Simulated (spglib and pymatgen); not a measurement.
```cif
data_H8Li8Mg4N8
_chemical_formula_sum 'Li8 Mg4 H8 N8'
_space_group_name_H-M_alt 'Pbcn'
_space_group_IT_number 60
_space_group_name_Hall '-P 2n 2ab'
_cell_length_a 5.13678
_cell_length_b 9.76794
_cell_length_c 5.23601
_cell_angle_alpha 90.000
_cell_angle_beta 90.000
_cell_angle_gamma 90.000
loop_
_atom_site_label
_atom_site_type_symbol
_atom_site_symmetry_multiplicity
_atom_site_Wyckoff_symbol
_atom_site_fract_x
_atom_site_fract_y
_atom_site_fract_z
_atom_site_occupancy
Li1 Li 4 c 0.00000 0.25425 0.25000 1
Li2 Li 4 c 0.00000 0.01188 0.25000 1
Mg1 Mg 4 c 0.00000 0.73867 0.25000 1
H1 H 8 d 0.16684 0.44308 0.05011 1
N1 N 8 d 0.22810 0.14265 0.49725 1
```

Question: Which lines does a powder of this crystal give with Co Kα radiation (λ = 1.79026 Å)?

Answer: Simulated powder pattern, Co Kα, λ = 1.79026 Å (kinematic, ideal powder, no thermal factors, no anomalous dispersion; the 30 strongest lines at most, above 1 %, up to 2θ = 90°):

```csv
2θ (°),d (Å),I/Imax (%),hkl
21.12,4.884,96,(020)
22.71,4.546,3.1,(110)
30.23,3.433,71,(111)
35.55,2.932,100,(121)
43.01,2.442,2.1,(040)
43.14,2.435,32,(131)
45.65,2.307,14,(022)
46.38,2.273,12,(220)
52.26,2.033,2.5,(141)
56.34,1.896,6.3,(132)
58.45,1.833,49,(202)
60.17,1.786,38,(042)
60.77,1.770,36,(240)
62.55,1.724,6.3,(151)
62.87,1.716,19,(222)
66.65,1.629,7.7,(113)
67.78,1.605,7.3,(311)
69.76,1.565,7.4,(123)
70.87,1.544,5.6,(321)
72.41,1.515,2.8,(330)
73.97,1.488,3.1,(161)
74.81,1.474,5.4,(133)
75.25,1.466,3.6,(242)
75.89,1.456,5.2,(331)
80.70,1.382,6.7,(062)
81.23,1.375,6.6,(260)
83.32,1.347,2.2,(170)
86.29,1.309,7.2,(004)
86.68,1.304,3.6,(171)
88.38,1.284,5.9,(400)
```

Coordinates from mp-1193106 of the Materials Project (computed, not measured). (spglib and pymatgen; tolerance 0.01 Å.)
